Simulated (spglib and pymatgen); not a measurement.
# TaAlCu: a form to analyse

This cell was written in a non-standard basis with a shifted origin.

```
CELL_PARAMETERS angstrom
      0.00000    -2.53267     4.38158
      7.92023     2.53267     4.38158
      0.00000     0.00000     8.76317
ATOMIC_POSITIONS crystal
  Al 0.39000 0.10143 0.93314
  Al 0.89000 0.60143 0.77242
  Al 0.38066 0.60143 0.77162
  Al 0.39934 0.60143 0.26228
  Cu 0.64005 0.35148 0.85316
  Cu 0.90220 0.10143 0.93256
  Cu 0.87780 0.10143 0.44476
  Cu 0.13995 0.85138 0.35326
  Ta 0.57186 0.28329 0.25301
  Ta 0.70399 0.41542 0.45410
  Ta 0.20814 0.91957 0.61673
  Ta 0.07601 0.78744 0.08208
```

Problem. What is the symmetry of this crystal? Give space group, standard cell and sites.

Solution. Orthorhombic, point group mm2, Pearson symbol oS24; the primitive cell holds 12 atoms. Sites, in one of the equivalent choices of origin:

Space group Amm2 (No. 38); a = 7.920 Å, b = 5.065 Å, c = 8.763 Å, α = β = γ = 90.00°

```csv
atom,site,symmetry,x,y,z
Ta,4c,.m.,0.3140,0.0000,0.6657
Ta,4c,.m.,0.1819,0.0000,0.3325
Al,2b,mm2,0.5000,0.5000,0.6700
Al,4e,m..,0.5000,0.2453,0.4145
Al,2a,mm2,0.0000,0.0000,0.8307
Cu,4d,m..,0.0000,0.2561,0.0862
Cu,4c,.m.,0.2500,0.0000,0.0008
```

Structure: Materials Project mp-1218074, relaxed with DFT. Analysis: spglib and pymatgen, 0.01 Å.
